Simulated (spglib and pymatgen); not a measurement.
Film: DyZn12, I4/mmm (No. 139), a = b = 8.7670 Å, c = 5.1014 Å, α = β = γ = 90.00°.

Substrate: Ge, Fd-3m, origin choice 1 (No. 227), a = b = c = 5.6749 Å, α = β = γ = 90.00°; face (001).

Q: How well do low-index faces of DyZn12 match Ge (001)? Give a small common cell within about 3 % in length and 1 % in angle.

A: One answer among several that fit: lattice matching after Zur and McGill, cells up to 250 Å², about 3 % in length and 1 % in angle, strain as put on the film; geometry alone, chemistry at the interface ignored.

| film face | film meshes | substrate meshes | area (Å²) | side 1 (Å) | side 2 (Å) | angle (°) | strain 1 (%) | strain 2 (%) |
|---|---|---|---|---|---|---|---|---|
| (001) | 1 | 5 | 80.5 | 8.97 | 8.97 | 90.0 | +2.3 | +2.3 |
| (100) | none | – | – | – | – | – | – | – |
| (110) | none | – | – | – | – | – | – | – |
| (101) | none | – | – | – | – | – | – | – |

Ge: Coordinates from mp-32 of the Materials Project (computed, not measured).

Structure: Materials Project mp-1104551, relaxed with DFT. Worked out with spglib and pymatgen to 0.01 Å.
